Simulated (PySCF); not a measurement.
NiO2, SMILES [O]=[Ni]=[O], multiplicity 1. Heavy atoms are numbered as in [Ni:1](=[O:2])=[O:3].

Geometry: B3LYP-D3(BJ)/def2-TZVP. The geometry has at least one imaginary mode, so it is a saddle point at that level. The multiplicity is an assumed one; other spin states were not compared.

Level of theory: PBE/pcSseg-2 (PySCF).

GIAO shieldings, no solvent; atoms alike by connectivity are averaged. δ = σ(ref) − σ: ¹⁷O against H2O (σ = 327.5 ppm), references at their B3LYP-D3(BJ)/def2-TZVP geometries, non-relativistic.

**Question.** Estimate the chemical shifts. (The exact figures need the calculation; the answer reports its results.)

**Answer.** 
```tsv
nucleus	atoms	count	δ (ppm)
¹⁷O	O2	2	835.9
```
